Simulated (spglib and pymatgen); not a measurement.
# K7NbAs4 in Pmn2₁

Space group Pmn2₁ (No. 31); a = 10.2648 Å, b = 9.1576 Å, c = 8.3351 Å, α = β = γ = 90.00°

| atom | site | symmetry | x | y | z |
|---|---|---|---|---|---|
| K | 4b | 1 | 0.2167 | 0.1643 | 0.2072 |
| K | 4b | 1 | 0.2110 | 0.5328 | 0.3730 |
| K | 2a | m.. | 0.0000 | 0.3385 | 0.6626 |
| K | 2a | m.. | 0.0000 | 0.0383 | 0.8741 |
| K | 2a | m.. | 0.0000 | 0.8995 | 0.3919 |
| Nb | 2a | m.. | 0.5000 | 0.3250 | 0.4985 |
| As | 2a | m.. | 0.5000 | 0.3170 | 0.1995 |
| As | 4b | 1 | 0.2965 | 0.1916 | 0.5936 |
| As | 2a | m.. | 0.0000 | 0.4102 | 0.0783 |

Do the factor-group analysis of the Γ-point phonons.

Point group mm2, 24 atoms in the primitive cell, 72 modes. Γ = 21A1 + 15A2 + 15B1 + 21B2. Acoustic: A1 + B1 + B2. IR active: 20A1 + 14B1 + 20B2. Raman active: 20A1 + 15A2 + 14B1 + 20B2. Silent: none. (Labels as in phonopy's character tables, standard setting.)…

Coordinates from mp-18361 of the Materials Project (computed, not measured). By spglib and pymatgen, symprec 0.01 Å.
